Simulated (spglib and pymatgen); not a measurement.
Tl₄CrI₆ in P4/mnc

Space group P4/mnc (No. 128); a = b = 9.330 Å, c = 9.942 Å, α = β = γ = 90.00°

```tsv
atom	site	symmetry	x	y	z
Cr	2b	4/m..	0.0000	0.0000	0.5000
Tl	8g	..2	0.3513	0.1487	0.2500
I	8h	m..	0.2064	0.3643	0.0000
I	4e	4..	0.0000	0.0000	0.2241
```

Question: Do the factor-group analysis of the Γ-point phonons.

Answer: Point group 4/mmm, 22 atoms in the primitive cell, 66 modes. Γ = 4A1g + 5A2g + 4B1g + 3B2g + 7Eg + 4A1u + 5A2u + 3B1u + 2B2u + 11Eu. Acoustic: A2u + Eu. IR active: 4A2u + 10Eu. Raman active: 4A1g + 4B1g + 3B2g + 7Eg. Silent: 5A2g + 4A1u + 3B1u + 2B2u. (Labels as in phonopy's character tables, standard setting.)

Structure: Materials Project mp-567325, relaxed with DFT. (spglib and pymatgen; tolerance 0.01 Å.)
